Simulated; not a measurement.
**A self-consistent single point of MgF₂ (P6_3/mmc, 6 atoms in the cell) with the unnamed code**

Level of theory: PBE (plane waves, PAW; the unnamed code).

The input file:

Input for the unnamed code:
```yaml
crystal:
  lattice:
    - [2.543736, 0.000000, 0.000000]
    - [-1.271869, 2.202940, 0.000000]
    - [0.000000, 0.000000, 9.894097]
  atoms:
    - { symbol: Mg, position: [0.333333, 0.666667, 0.250000] }
    - { symbol: Mg, position: [0.666667, 0.333333, 0.750000] }
    - { symbol: F, position: [0.333333, 0.666667, 0.627500] }
    - { symbol: F, position: [0.666667, 0.333333, 0.127500] }
    - { symbol: F, position: [0.666667, 0.333333, 0.372500] }
    - { symbol: F, position: [0.333333, 0.666667, 0.872500] }
kpoints:
  mp_grid: { grid: [12, 12, 3] }
hamiltonian:
  xc: pbe
  pseudopotentials: { kind: paw }
scf:
  occupations: { method: methfessel_paxton, width: 0.0073 Ry }
output:
  forces: true
  eigenvalues: true
  stress: true
```

The program printed (abridged):

```
WARN the atoms were moved onto the symmetric positions of the space group found under crystal.symmetry.tolerance 1.0e-5 (fractional …
WARN basis.ecutwfc = 420 eV, the default
WARN dft: RAYON_NUM_THREADS=1 ignored (pool sized by the plan → 1); use --threads N
Pseudopotentials: kind: paw
Pseudopotential: Mg, paw, valence charge 10
Pseudopotential: F, paw, valence charge 7
Crystal: 6 atoms, lattice volume = 55.444 Å³
Basis set: ecut = 420 eV, 1095 PW (Γ), exchange–correlation on 36×36×144 points (8 copies of the dense FFT grid, shifted against one another)
Bands: 30, of which v1, the nominal top of the filled ones, is band 24 counted from 1 (23 counted from 0)
Symmetry: 24 space group operations
Space group: P63/mmc (ITA 194), of the structure as read, at distance tolerance 3.8e-5 Å
k-points: 38 of 432
Initial density: superposition of atomic densities (neutral atoms: chi_scale 0, normalization atom), corrected by the library's trained network
Initial wavefunctions: pseudopotential atomic-orbital guess
Eigensolver: davidson
Functional: x = pbe(κ = 0.804, μ = 0.2195149727645171), c = pbe(β = 0.06672455060314922)
SCF iter   1: F=—  HF=-7085.502371 eV  |F-HF|=—  |Δ(HF+E_count)|=         —  Δρ=3.11e-3  dr2=2.02e-3  ethr=1.77e-3  ⟨swp⟩=6.7  Hψ=5571  notcnv=0
all-band conjugate gradients solve this SCF's bands
preconditioner: auto → none
SCF iter   2: F=—  HF=-7085.503368 eV  |F-HF|=—  |Δ(HF+E_count)|=   9.97e-4  S|Δr|=    0.00e0  Δρ=1.44e-3  dr2=2.83e-4  ethr=4.21e-6  ⟨swp⟩=2.5  Hψ=2460  notcnv=0
SCF iter   3: F=—  HF=-7085.503664 eV  |F-HF|=—  |Δ(HF+E_count)|=   2.96e-4  S|Δr|=    0.00e0  Δρ=4.35e-4  dr2=3.02e-5  ethr=5.90e-7  ⟨swp⟩=2.3  Hψ=1942  notcnv=0
SCF iter   4: F=—  HF=-7085.503628 eV  |F-HF|=—  |Δ(HF+E_count)|=   3.52e-5  S|Δr|=    0.00e0  Δρ=9.33e-5  dr2=4.02e-6  ethr=6.29e-8  ⟨swp⟩=2.0  Hψ=1978  notcnv=0
SCF iter   5: F=—  HF=-7085.503627 eV  |F-HF|=—  |Δ(HF+E_count)|=   9.99e-7  S|Δr|=    0.00e0  Δρ=2.86e-5  dr2=1.97e-7  ethr=8.38e-9  ⟨swp⟩=2.0  Hψ=1521  notcnv=0
SCF iter   6: F=-7085.503628 eV  HF=-7085.503628 eV  |F-HF|=2.24e-8  |Δ(HF+E_count)|=   2.24e-7  S|Δr|=    0.00e0  Δρ=9.69e-6  dr2=2.06e-8  ethr=2.08e-10  ⟨swp⟩=9.8  Hψ=5499  notcnv=0
SCF 1 converged in 6 iterations: F = -7085.503628 eV  dr2 = 2.06e-8
SCF converged after 6 iterations
Stability not checked (fill_not_monotonic)
Free energy (F): -7085.503628 eV
Harris-Foulkes:  -7085.503628 eV  (|F-HF|=2.24e-8)
Internal energy: -7085.503628 eV  (E = F + TS)
E sigma→0 (E₀):  -7085.503628 eV
Fermi energy:    7.516188 eV
Step filling:    the computed levels leave a gap of 7.2069 eV = 72.6 smearing widths
--- Per-component energies (eV) ---
  E_band       = -764.414967
  E_kinetic    = 1000.048145
  E_local      = -5591.462279  (includes V_loc(G=0)·N_el)
  E_nonlocal   = 484.648462
  E_hartree    = 2075.615166
  E_xc         = -385.047896
  E_vxc        = -494.588334  (∫ρ·V_xc dr)
  E_paw        = -1385.106267  (= ΣΔE_a)
  E_vpaw       = -314.309739  (= ΣTr[D̂ρ^β])
  E_aug_tail   = 0.008308  (compensation charges beyond the density's cutoff)
  E_ewald      = -3284.207267
  E_smearing   = -0.000000  (= −TS)
  E_closure    = -0.000000  (closes the sum)
  Σ components = -7085.503628   (vs F -7085.503628, Δ=0.00e0)
--- Forces (eV/Å), atoms counted from 1 ---
  atom   1  Mg     0.00000000     0.00000000    -0.00000000
  atom   2  Mg    -0.00000000    -0.00000000     0.00000000
  atom   3  F     -0.00000000    -0.00000000     0.25272188
  atom   4  F      0.00000000     0.00000000     0.25272188
  atom   5  F      0.00000000     0.00000000    -0.25272188
  atom   6  F     -0.00000000    -0.00000000    -0.25272188
  max |Σ_I F_I| component: 1.11e-16 eV/Å
--- Stress (GPa, compression-positive) ---
       59.582421      -0.000000       0.000000
       -0.000000      59.582421       0.000000
        0.000000       0.000000       0.859241
  P = ⅓ Tr σ = 40.0080 GPa (400.080 kbar)
  The stress holds the Pulay correction. Without it, at fixed plane waves, as pw.x and ABINIT print it: P = 39.1732 GPa
--- Band table (eV; the first three rows and the last of 38) ---
  k-point 0: bands = ["-67.5644", "-67.5644", "-34.2533", "-34.2533", "-34.2533", "-34.2533", "-34.2203", "-34.2201", "-17.6342", "-17.5020", "-16.8369", "-16.6784", "-0.5258", "0.2991", "2.0861", "3.2763", "3.6084", "3.6084", "3.6447", "3.6447", [...]
  k-point 1: bands = ["-67.5644", "-67.5644", "-34.2533", "-34.2533", "-34.2533", "-34.2533", "-34.2202", "-34.2201", "-17.6055", "-17.5403", "-16.7922", "-16.7137", "-0.3692", "0.0231", "2.4464", "3.0210", "3.6166", "3.6166", "3.6345", "3.6345", [...]
  k-point 2: bands = ["-67.5614", "-67.5614", "-34.2751", "-34.2751", "-34.2577", "-34.2577", "-34.2148", "-34.2146", "-17.5627", "-17.4337", "-16.7908", "-16.6370", "-0.4282", "0.3656", "2.1268", "3.2828", "3.2933", "3.3054", "3.5600", "3.6031", [...]
  k-point 37: bands = ["-67.5135", "-67.5135", "-34.4913", "-34.4913", "-34.4456", "-34.4456", "-34.1284", "-34.1284", "-16.3052", "-16.3052", "-15.9438", "-15.9438", "0.7146", "0.7990", "1.0013", "1.0013", "1.3235", "1.4060", "1.4060", "1.4233", [...]
```

The run converged in 6 iterations.

The starting cell was generated: these elements placed on a structure prototype, without a prior relaxation; it need not be a known phase or ordering of this composition. Its lattice was rescaled by a random factor within 2.5 % of one. With a pressure of about 40 GPa the cell is away from its equilibrium volume at this level. The unnamed code's pressure includes its estimate of the finite-basis (Pulay) stress. Without the estimate this run gives 39.17 GPa.
